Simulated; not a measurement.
Dissociation curve of GaC (cation, charge +1), lowest triplet found (which spin is the ground state isn't settled by this scan).

Levels: ROHF/aug-cc-pVDZ; ROMP2 = MP2 on ROHF/aug-cc-pVDZ, cores with 3d frozen; ROCCSD = unnamed code with CCSD on ROHF/aug-cc-pVDZ, cores with 3d frozen; ROCCSD(T) = unnamed code with CCSD(T) on ROHF/aug-cc-pVDZ, cores with 3d frozen; UHF/aug-cc-pVDZ; UMP2 = MP2 on UHF/aug-cc-pVDZ, cores with 3d frozen; UCCSD = CCSD on UHF/aug-cc-pVDZ, cores with 3d frozen; UCCSD(T) = CCSD(T) on UHF/aug-cc-pVDZ, cores with 3d frozen; CASSCF(6,8)/aug-cc-pVDZ; MRCISD+Q = FIC MRCISD+Q on CASSCF(6,8)/aug-cc-pVDZ, cores with 3d frozen; NEVPT2 = unnamed code with SC NEVPT2 on CASSCF(6,8)/aug-cc-pVDZ, cores with 3d frozen; NEVPT4(SD) = unnamed code with FIC NEVPT4(SD) on CASSCF(6,8)/aug-cc-pVDZ, cores with 3d frozen; ROCCSDT = CCSDT on ROHF/aug-cc-pVDZ, cores with 3d frozen; UCCSDT = CCSDT on UHF/aug-cc-pVDZ, cores with 3d frozen; UCCSDT(Q) = CCSDT(Q) on UHF/aug-cc-pVDZ, cores with 3d frozen; UKS-BLYP = unnamed code with unrestricted BLYP/aug-cc-pVDZ; UKS-PBE0 = unrestricted PBE0/aug-cc-pVDZ; UKS-PBE = unrestricted PBE/aug-cc-pVDZ; FCI = full CI/aug-cc-pVDZ, cores with 3d frozen.

All curves are set to zero at 2.91 Å and compared with full CI in the same basis at 2.91, 3.19, 3.49, 3.93, 4.34, 5.00, 5.75, 6.77 Å.

### Question
Order the methods by the spread of their error (largest minus smallest) over these points.

### Answer
UCCSDT(Q) has the smallest spread and UKS-PBE the largest. In order (kJ/mol): UCCSDT(Q) 0.02, UCCSDT 0.09, ROCCSDT 0.10, NEVPT4(SD) 0.55, UCCSD(T) 0.62, ROCCSD(T) 0.63, MRCISD+Q 0.64, NEVPT2 1.25, ROMP2 1.71, UMP2 1.75, UCCSD 2.21, ROCCSD 2.24, CASSCF(6,8) 6.66, UHF 9.41, ROHF 9.60, UKS-BLYP 11.32, UKS-PBE0 13.32, UKS-PBE 17.70.

Errors against full CI at some of the points (kJ/mol):

```json
[
 {"method": "UCCSDT(Q)", "3.49 Å": "0.0", "4.34 Å": "0.0", "5.75 Å": "0.0", "6.77 Å": "0.0"},
 {"method": "UCCSDT", "3.49 Å": "0.0", "4.34 Å": "-0.1", "5.75 Å": "-0.1", "6.77 Å": "-0.1"},
 {"method": "ROCCSDT", "3.49 Å": "-0.1", "4.34 Å": "-0.1", "5.75 Å": "-0.1", "6.77 Å": "-0.1"},
 {"method": "NEVPT4(SD)", "3.49 Å": "0.1", "4.34 Å": "-0.2", "5.75 Å": "-0.4", "6.77 Å": "-0.4"},
 {"method": "UCCSD(T)", "3.49 Å": "-0.4", "4.34 Å": "-0.6", "5.75 Å": "-0.6", "6.77 Å": "-0.6"},
 {"method": "ROCCSD(T)", "3.49 Å": "-0.4", "4.34 Å": "-0.6", "5.75 Å": "-0.6", "6.77 Å": "-0.6"},
 {"method": "MRCISD+Q", "3.49 Å": "-0.2", "4.34 Å": "-0.5", "5.75 Å": "-0.6", "6.77 Å": "-0.6"},
 {"method": "NEVPT2", "3.49 Å": "0.3", "4.34 Å": "-0.4", "5.75 Å": "-0.7", "6.77 Å": "-0.8"},
 {"method": "ROMP2", "3.49 Å": "-1.2", "4.34 Å": "-1.6", "5.75 Å": "-1.7", "6.77 Å": "-1.7"},
 {"method": "UMP2", "3.49 Å": "-1.1", "4.34 Å": "-1.6", "5.75 Å": "-1.7", "6.77 Å": "-1.7"},
 {"method": "UCCSD", "3.49 Å": "-1.3", "4.34 Å": "-2.0", "5.75 Å": "-2.2", "6.77 Å": "-2.2"},
 {"method": "ROCCSD", "3.49 Å": "-1.3", "4.34 Å": "-2.0", "5.75 Å": "-2.2", "6.77 Å": "-2.2"},
 {"method": "CASSCF(6,8)", "3.49 Å": "-3.5", "4.34 Å": "-5.8", "5.75 Å": "-6.6", "6.77 Å": "-6.7"},
 {"method": "UHF", "3.49 Å": "-5.3", "4.34 Å": "-8.3", "5.75 Å": "-9.3", "6.77 Å": "-9.4"},
 {"method": "ROHF", "3.49 Å": "-6.0", "4.34 Å": "-8.7", "5.75 Å": "-9.5", "6.77 Å": "-9.6"},
 {"method": "UKS-BLYP", "3.49 Å": "5.0", "4.34 Å": "9.3", "5.75 Å": "11.3", "6.77 Å": "10.2"},
 {"method": "UKS-PBE0", "3.49 Å": "6.9", "4.34 Å": "11.5", "5.75 Å": "13.2", "6.77 Å": "13.3"},
 {"method": "UKS-PBE", "3.49 Å": "8.0", "4.34 Å": "14.4", "5.75 Å": "17.7", "6.77 Å": "17.1"}
]
```

The scan ran from 1.43 to 6.77 Å; beyond the distances shown full CI changes its symmetry label. At the minimum UKS-BLYP, UKS-PBE0 lies far from FCI: another state is possible.
